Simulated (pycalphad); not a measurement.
Source of the numbers: pycalphad with the COST 507 light-alloy database (1999); pressure 1 atm. These are 1990s assessments: newer ones move some temperatures and phases. Phase fractions are per mole of atoms.

Question: Give the equilibrium state of Al-21.44Zn-4.505Sn (wt.%) at 580 K.

Answer: fcc, fraction 0.981, with 21.5 Zn, 0.05 Sn wt.%; liquid, fraction 0.019, with 20.3 Zn, 78.1 Sn wt.%.

Question: Give the equilibrium state of Al-21.44Zn-4.505Sn (wt.%) at 420 K.

Answer: fcc, fraction 0.912, with 7.6 Zn, <0.01 Sn wt.%; hcp (Zn), fraction 0.076, with 99.85 Zn, 0.03 Sn wt.%; bct (Sn), fraction 0.012, with 0.25 Zn, 99.68 Sn wt.%.
